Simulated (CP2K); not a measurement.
# Sensitivity of a calculation on VN (Fm-3m, 2 atoms in the cell) to its settings

```
VN
1.0
    2.98414     0.00000     0.00000
    1.49207     2.58434     0.00000
    1.49207     0.86145     2.43654
V N
1 1
Direct
  0.00000   0.00000   0.00000
  0.50000   0.50000   0.50000
```

Base run A: CP2K 2026.2 with PBE, GPW, DZVP-MOLOPT-SR-GTH basis, GTH-PBE potentials (GTH_POTENTIALS), self-consistent single point.

Its settings: CUTOFF = 600 Ry; REL_CUTOFF = 60 Ry; SMEAR/METHOD = MARZARI_VANDERBILT; SIGMA = 0.1 eV; KPOINTS/SCHEME = MONKHORST-PACK 6 6 6; GAMMA_CENTERED = T; XC_FUNCTIONAL = PBE; V/BASIS_SET = DZVP-MOLOPT-SR-GTH; V/POTENTIAL = GTH-PBE-q13; N/BASIS_SET = DZVP-MOLOPT-SR-GTH; N/POTENTIAL = GTH-PBE-q5; METHOD = GPW; EPS_DEFAULT = 1e-10; NGRIDS = 5; SCF_GUESS = ATOMIC; EPS_SCF = 1e-06; MAX_SCF = 100; ADDED_MOS = 4; MIXING/METHOD = BROYDEN_MIXING; MIXING/ALPHA = 0.2.

The starting cell comes from a database of computed structures (which also holds hypothetical and non-ambient phases and stackings), without a prior relaxation at this level. Its lattice was rescaled by a random factor within 2.5 % of one. Spin polarisation is off, so a magnetic state, if there is one, cannot be reached. Values carry the incompleteness of an atom-centred basis. In the base run, with a pressure of about -19 GPa the cell is away from its equilibrium volume at this level. Without a gap this mesh is coarse (it stands for a supercell whose shortest vector is 18 Å).

ΔF is the free energy per atom less that of run A. A dash stands where there is no value to compare (another energy zero or no entropy term, no result, no spin, no clean gap, or a mesh too coarse for one). Absolute energies have different zeros for different potentials, functionals, Hubbard and dispersion terms and are not compared across them.

Run A gave: pressure (GPa) -19.03; k-points 112.

Runs:
- B: KPOINTS/SCHEME: MONKHORST-PACK 6 6 6 → MONKHORST-PACK 4 4 4
- C: lattice scaled by 1.03
- D: PAIR_POTENTIAL/TYPE: default → DFTD3(BJ); REFERENCE_FUNCTIONAL: default → PBE; R_CUTOFF: default → 15 angstrom [PBE-D3(BJ)]
- E: XC_FUNCTIONAL: PBE → PADE; V/POTENTIAL: GTH-PBE-q13 → GTH-PADE-q13; N/POTENTIAL: GTH-PBE-q5 → GTH-PADE-q5 [LDA (Pade form)]
- F: EPS_SCF: 1e-06 → 0.0001
- G: CUTOFF: 600 Ry → 1200 Ry
- H: KPOINTS/SYMMETRY: default → T; SYMMETRY_BACKEND: default → SPGLIB
- I: REL_CUTOFF: 60 Ry → 50 Ry
- J: MIXING/NBUFFER: 10 → 16
- K: EPS_DEFAULT: 1e-10 → 1e-14

**Question.** What does run D change against A?

**Answer.** The pressure goes from -19.03 to -26.58 GPa.

```
run  ΔF (meV/atom)  pressure (GPa)  k-points
---  -------------  --------------  --------
A             0.00          -19.03       112
B            -30.9          -19.82        36
C            152.2          -35.47       112
D                –          -26.58       112
E                –          -34.56       112
F             0.00          -19.03       112
G            -0.03          -19.03       112
H             0.00          -19.03        32
I             0.00          -19.03       112
J             0.00          -19.03       112
K             0.00          -19.03       112
```
